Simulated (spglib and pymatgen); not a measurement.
```cif
data_Ce2Co2Si2
_chemical_formula_sum 'Ce2 Co2 Si2'
_space_group_name_H-M_alt 'P4/nmm :1'
_space_group_IT_number 129
_space_group_name_Hall 'P 4ab 2ab -1ab'
_cell_length_a 4.02433
_cell_length_b 4.02433
_cell_length_c 6.84343
_cell_angle_alpha 90.000
_cell_angle_beta 90.000
_cell_angle_gamma 90.000
loop_
_space_group_symop_operation_xyz
  'x, y, z'
  '-y+1/2, x+1/2, z'
  '-x, -y, z'
  'y+1/2, -x+1/2, z'
  'x+1/2, -y+1/2, -z'
  '-y, -x, -z'
  '-x+1/2, y+1/2, -z'
  'y, x, -z'
  '-x+1/2, -y+1/2, -z'
  'y, -x, -z'
  'x+1/2, y+1/2, -z'
  '-y, x, -z'
  '-x, y, z'
  'y+1/2, x+1/2, z'
  'x, -y, z'
  '-y+1/2, -x+1/2, z'
loop_
_atom_site_label
_atom_site_type_symbol
_atom_site_symmetry_multiplicity
_atom_site_Wyckoff_symbol
_atom_site_fract_x
_atom_site_fract_y
_atom_site_fract_z
_atom_site_occupancy
Ce1 Ce 2 c 0.00000 0.50000 0.31677 1
Co1 Co 2 a 0.00000 0.00000 0.00000 1
Si1 Si 2 c 0.50000 0.00000 0.16937 1
```

Task: What layers does a cut along (100) meet, and what is the surface unit cell?

Result: Surface mesh 4.024 Å × 6.843 Å, angle 90.0°, area 27.54 Å². The stacking repeats (up to a lateral shift) every 4.024 Å. Layers (atoms within 0.1 Å grouped), per mesh:

```
layer  height (Å)     atoms  gap to next (Å)
-----  ----------  --------  ---------------
1            0.00  Ce Co Si             2.01
2            2.01  Ce Co Si             2.01
```

Coordinates from mp-1018660 of the Materials Project (computed, not measured). Analysis: spglib and pymatgen, 0.01 Å.
